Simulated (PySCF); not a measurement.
Gas-phase reaction: 2 CuH + N₂ = Cu₂ + N₂H₂

Computed with PySCF and rigid-rotor harmonic-oscillator thermochemistry at 1 bar. † marks an energy on the PBE0/def2-TZVP geometry and frequencies; other levels use their own. CCSD(T) freezes the core. 6-31G* has spherical d functions here. All species are closed-shell singlets. B3LYP is the form with VWN-RPA correlation. Cu: all electrons, no relativistic terms. CCSD(T) isn't extrapolated to the basis-set limit; its ΔH°(298 K) is 88.0 kJ in def2-SVP and 101.2 kJ in def2-TZVPP. The harmonic model lacks anharmonicity and excited electronic states, which grow with temperature; levels with a mode under 35 cm⁻¹ are left out. Warning, large T1 diagnostic: Cu₂, CuH (CCSD(T)/def2-SVP†, CCSD(T)/def2-TZVPP†).

| level | ΔE electronic, kJ | ΔH°(298 K), kJ | ΔS°(298 K), J/K | ΔG°(600 K), kJ |
|---|---|---|---|---|
| B3LYP/6-31G* | 25 | 56 | -128 | 134 |
| BLYP/def2-TZVP† | 60 | 93 | -124 | 169 |
| CCSD(T)/def2-SVP† | 55 | 88 | -124 | 164 |
| CCSD(T)/def2-TZVPP† | 68 | 101 | -124 | 177 |
| HF/6-31G* | 69 | 109 | -127 | 187 |
| HF/def2-TZVP† | 73 | 106 | -124 | 182 |
| PBE/def2-SVP | 30 | 61 | -125 | 137 |
| PBE0/def2-QZVP† | 32 | 65 | -124 | 141 |
| LDA/def2-TZVP† | 4 | 38 | -124 | 114 |
| ωB97M-V/def2-TZVP† | 63 | 97 | -124 | 173 |
ΔH° is lowest at LDA/def2-TZVP† and highest at HF/6-31G*. No reference value is set beside these.
